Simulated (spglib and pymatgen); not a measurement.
## RbPrP₃HO₁₀ in P-1

Space group P-1 (No. 2); a = 7.1986 Å, b = 7.9837 Å, c = 9.0718 Å, α = 70.67°, β = 73.19°, γ = 82.67°

| atom | site | symmetry | x | y | z |
|---|---|---|---|---|---|
| Rb | 2i | 1 | 0.7355 | 0.6664 | 0.0352 |
| Pr | 2i | 1 | 0.2764 | 0.3658 | 0.4853 |
| H | 2i | 1 | 0.6661 | 0.0954 | 0.0722 |
| P | 2i | 1 | 0.1724 | 0.6793 | 0.6453 |
| P | 2i | 1 | 0.1711 | 0.7785 | 0.1894 |
| P | 2i | 1 | 0.6477 | 0.0377 | 0.6434 |
| O | 2i | 1 | 0.2051 | 0.8731 | 0.0006 |
| O | 2i | 1 | 0.0477 | 0.6275 | 0.5554 |
| O | 2i | 1 | 0.4562 | 0.1392 | 0.6744 |
| O | 2i | 1 | 0.6338 | 0.4325 | 0.3834 |
| O | 2i | 1 | 0.3580 | 0.1608 | 0.3212 |
| O | 2i | 1 | 0.7721 | 0.1126 | 0.4593 |
| O | 2i | 1 | 0.2238 | 0.9383 | 0.2458 |
| O | 2i | 1 | 0.9172 | 0.3280 | 0.1836 |
| O | 2i | 1 | 0.0438 | 0.2479 | 0.7474 |
| O | 2i | 1 | 0.3087 | 0.6188 | 0.2279 |

Q: List all atoms of the conventional cell.

A: 32 atoms, in fractional coordinates:

```tsv
atom	x	y	z
Rb	0.2645	0.3336	0.9648
Rb	0.7355	0.6664	0.0352
Pr	0.2764	0.3658	0.4853
Pr	0.7236	0.6342	0.5147
H	0.3339	0.9046	0.9278
H	0.6661	0.0954	0.0722
P	0.1724	0.6793	0.6453
P	0.8276	0.3207	0.3547
P	0.1711	0.7785	0.1894
P	0.8289	0.2215	0.8106
P	0.3523	0.9623	0.3566
P	0.6477	0.0377	0.6434
O	0.2051	0.8731	0.0006
O	0.7949	0.1269	0.9994
O	0.0477	0.6275	0.5554
O	0.9523	0.3725	0.4446
O	0.4562	0.1392	0.6744
O	0.5438	0.8608	0.3256
O	0.3662	0.5675	0.6166
O	0.6338	0.4325	0.3834
O	0.3580	0.1608	0.3212
O	0.6420	0.8392	0.6788
O	0.2279	0.8874	0.5407
O	0.7721	0.1126	0.4593
O	0.2238	0.9383	0.2458
O	0.7762	0.0617	0.7542
O	0.0828	0.6720	0.8164
O	0.9172	0.3280	0.1836
O	0.0438	0.2479	0.7474
O	0.9562	0.7521	0.2526
O	0.3087	0.6188	0.2279
O	0.6913	0.3812	0.7721
```

Structure: Materials Project mp-601292, relaxed with DFT. By spglib and pymatgen, symprec 0.01 Å.
